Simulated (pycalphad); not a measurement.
CALPHAD calculation (pycalphad, COST 507 light-alloy database (1999)), 1 atm. These are 1990s assessments: newer ones move some temperatures and phases.

Molar enthalpy of Sn-74.8Zn (at.%) in equilibrium (SER reference):

| T (°C) | H (kJ/mol) | phases |
|---|---|---|
| 627 | 27.28 | liquid |
| 587 | 26.12 | liquid |
| 547 | 24.96 | liquid |
| 507 | 23.80 | liquid |
| 467 | 22.64 | liquid |
| 427 | 21.48 | liquid |
| 407 | 20.90 | liquid |
| 387 | 20.33 | liquid |
| 347 | 14.99 | liquid + hcp (Zn) |
| 307 | 11.96 | hcp (Zn) + liquid |
| 267 | 9.90 | hcp (Zn) + liquid |
| 227 | 8.18 | hcp (Zn) + liquid |
| 187 | 4.34 | hcp (Zn) + bct (Sn) |
| 167 | 3.79 | hcp (Zn) + bct (Sn) |
| 147 | 3.24 | hcp (Zn) + bct (Sn) |
| 107 | 2.16 | hcp (Zn) + bct (Sn) |
| 67 | 1.09 | hcp (Zn) + bct (Sn) |
| 27 | 0.05 | hcp (Zn) + bct (Sn) |

Cooling from 387 °C to 187 °C, across the freezing range, releases 16.0 kJ/mol, or 203 J/g. The slope is 29 J/(mol K) in the liquid and 28 J/(mol K) just below the solidus, where it includes any heat of precipitation. Liquidus 369 °C, solidus 199 °C. Changes were sought between steps of 20 K, so a narrower field can be missed.
